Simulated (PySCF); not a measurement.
Gas-phase reaction: (CH₃)₃SiCl + ethylsilane = CH₃SiH + SiH₃Cl + C₄H₁₀ (isobutane)

Energies from PySCF, thermal terms from the rigid-rotor harmonic-oscillator model, ideal gas at 1 bar. † marks an energy on the PBE0/def2-TZVP geometry and frequencies; other levels use their own. MP2 and CCSD(T) freeze the core. 6-31G* has spherical d functions here. All species are closed-shell singlets. B3LYP is the form with VWN-RPA correlation. CH₃SiH: computed as isolated molecules; such fragments, hydroxides, amides, oligomers or adducts are transient or little studied in the gas. MP2 isn't extrapolated to the basis-set limit; its ΔH°(298 K) is 304.6 kJ in def2-SVP and 333.7 kJ in def2-TZVPP. CCSD(T) isn't extrapolated to the basis-set limit. The harmonic model lacks anharmonicity and excited electronic states, which grow with temperature; levels with a mode under 35 cm⁻¹ are left out. Internal rotation in (CH₃)₃SiCl, ethylsilane, CH₃SiH, C₄H₁₀ (isobutane) is treated as a harmonic vibration of one conformer, which makes the entropy rough.

| level | ΔE electronic, kJ | ΔH°(298 K), kJ | ΔS°(298 K), J/K | ΔG°(800 K), kJ |
|---|---|---|---|---|
| B3LYP/def2-TZVP† | 305 | 297 | 144 | 187 |
| BLYP/def2-TZVP† | 290 | 282 | 144 | 172 |
| CCSD(T)/def2-SVP† | 286 | 278 | 144 | 168 |
| HF/6-31G* | 283 | 276 | 144 | 166 |
| M06-2X/def2-TZVP† | 323 | 316 | 144 | 205 |
| MP2/def2-SVP† | 312 | 305 | 144 | 194 |
| PBE0/def2-TZVP | 330 | 322 | 144 | 212 |
| LDA/def2-TZVP† | 350 | 342 | 144 | 232 |
ΔH° is lowest at HF/6-31G* and highest at LDA/def2-TZVP†. No reference value is set beside these.
